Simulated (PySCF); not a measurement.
BeGe₂H₆, SMILES [GeH3][Be][GeH3]. Atoms are numbered in the order given.

```xyz
9

Be     0.0000     0.0000     0.0000
Ge     0.0000     0.0000    -2.2090
H      1.4334    -0.0373    -2.8166
H     -0.7490    -1.2227    -2.8166
H     -0.6844     1.2600    -2.8166
Ge     0.0000     0.0000     2.2090
H      1.4334     0.0373     2.8166
H     -0.7490     1.2227     2.8166
H     -0.6844    -1.2600     2.8166
```

Coordinates come from a PBE-D3(BJ)/def2-SVP optimisation. The structure was generated by enumeration; whether it is a known compound was not checked.

The numbers are results of PBE/def2-TZVPD in PySCF, not measurements.

Isolated molecule, no solvent.

Computed frontier levels, gap, dipole moment and polarisability:
```yaml
highest_occupied_level: -6.48 eV
lowest_empty_level: -2.61 eV
orbital_gap: 3.87 eV
dipole_moment: 0.00 D
quadrupole, principal values (traceless, Buckingham form, about the centre of nuclear charge): -8.45, 4.23, 4.23 D·Å
mean_static_polarisability: 96.5 bohr³ (14.30 Å³)
polarisability_principal_values: 82.2, 82.2, 125.2 bohr³
```
